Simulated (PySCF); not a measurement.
Gas-phase reaction: WO3 + F2O → WO2F2 + 2 O

Method: PySCF energies (xtb for GFN2) plus ideal-gas RRHO corrections (1 bar). † marks an energy on the PBE0/def2-TZVP geometry and frequencies; other levels use their own. MP2 and CCSD(T) freeze the core. Open shells (unrestricted): O (multiplicity 3); the rest are closed-shell singlets. GFN2 has no spin-polarisation term. Spin-orbit splitting is ignored; it lowers the true energy and changes the entropy of O. W: scalar-relativistic def2 core potential, no spin-orbit coupling. WO2F2: computed as isolated molecules; such fragments, hydroxides, amides, oligomers or adducts are transient or little studied in the gas. MP2 isn't extrapolated to the basis-set limit. CCSD(T) isn't extrapolated to the basis-set limit. Warning, large T1 diagnostic: WO2F2, WO3 (CCSD(T)/def2-SVP†, CCSD(T)/def2-TZVPP†). Warning, point group unlike the PBE0 one: WO2F2 (GFN2-xTB).

```json
[
 {"level": "CCSD(T)/def2-SVP†", "ΔH°(298 K), kJ": "?"},
 {"level": "CCSD(T)/def2-TZVPP†", "ΔH°(298 K), kJ": "-240"},
 {"level": "GFN2-xTB", "ΔH°(298 K), kJ": "476"},
 {"level": "HF/def2-TZVP†", "ΔH°(298 K), kJ": "-762"},
 {"level": "MP2/def2-SVP†", "ΔH°(298 K), kJ": "?"},
 {"level": "MP2/def2-TZVPP†", "ΔH°(298 K), kJ": "-185"},
 {"level": "ωB97M-V/def2-TZVP†", "ΔH°(298 K), kJ": "?"}
]
```

### Question
Some entries are withheld; supply them.

### Answer

- CCSD(T)/def2-SVP†, ΔH°(298 K), kJ: -281
- MP2/def2-SVP†, ΔH°(298 K), kJ: -236
- ωB97M-V/def2-TZVP†, ΔH°(298 K), kJ: -213
